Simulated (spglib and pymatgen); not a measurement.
## GdAl4Ni structure problem

Space group Cmcm (No. 63); a = 4.0637 Å, b = 15.4578 Å, c = 6.5576 Å, α = 90.00°, β = 90.00°, γ = 90.00°

```
atom  site  symmetry       x       y       z
----  ----  --------  ------  ------  ------
Gd      4c       m2m  0.0000  0.1164  0.7500
Al      4b     2/m..  0.0000  0.5000  0.0000
Al      4c       m2m  0.0000  0.0776  0.2500
Al      8f       m..  0.0000  0.6901  0.0530
Ni      4c       m2m  0.0000  0.2259  0.2500
```

Question: Which lines does a powder of this crystal give with Cu Kα radiation (λ = 1.54184 Å)?

Answer: Simulated powder pattern, Cu Kα, λ = 1.54184 Å (kinematic, ideal powder, no thermal factors, no anomalous dispersion; the 30 strongest lines at most, above 1 %, up to 2θ = 90°):

```
2θ (°)  I/Imax (%)       hkl
------  ----------  --------
11.45           20     (020)
17.74           71     (021)
22.62           44     (110)
23.01           12     (040)
26.78           11     (041)
27.20           43     (002)
27.96           23     (130)
31.17           87     (131)
35.66          100     (112)
35.92           25     (042)
36.52           46     (150)
37.51           56     (061)
39.10           45     (151)
39.40           34     (132)
43.00           17     (023)
44.60           39     (200)
44.74           21     (062)
48.35           12     (221)
50.62           31     (133)
53.02           14     (202)
55.10           11     (063)
56.10           15     (004)
56.30           12     (153)
58.33           12     (190)
58.54           13     (242)
59.65           28     (261)
65.01           13     (262)
65.51           22     (192)
72.63           11  (1 11 1)
74.35           13     (204)
```

Coordinates from mp-1095605 of the Materials Project (computed, not measured). By spglib and pymatgen, symprec 0.01 Å.
